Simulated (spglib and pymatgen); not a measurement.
LaAsIr: a form to analyse

A powder of LaAsIr is tetragonal.

Simulated powder pattern, Co Kα, λ = 1.79026 Å (kinematic, ideal powder, no thermal factors, no anomalous dispersion; the 18 strongest lines at most, above 1 %, up to 2θ = 90°):

```csv
2θ (°),I/Imax (%)
25.49,22
27.70,5.1
32.29,29
37.72,100
43.05,59
50.26,45
55.82,7.9
56.02,28
57.18,5.4
58.35,3.0
61.01,10
68.28,31
70.75,3.0
73.82,15
78.56,22
84.06,11
86.00,21
89.46,8.3
```

**Question.** Index the lines and give the lattice centring and cell parameters.

**Answer.** Centring I, a = 4.216 Å, b = 4.216 Å, c = 14.959 Å, α = 90.00°, β = 90.00°, γ = 90.00°. Lines: 25.49° (101), 27.70° (004), 32.29° (103), 37.72° (112), 43.05° (105), 50.26° (200), 55.82° (116), 56.02° (107), 57.18° (211), 58.35° (204), 61.01° (213), 68.28° (215), 70.75° (109), 73.82° (220), 78.56° (217), 84.06° (1 1 10), 86.00° (312), 89.46° (305). The structure behind the pattern has space group I4₁md (No. 109); the lines alone need not fix it.

Structure: Materials Project mp-1071028, relaxed with DFT. (spglib and pymatgen; tolerance 0.01 Å.)
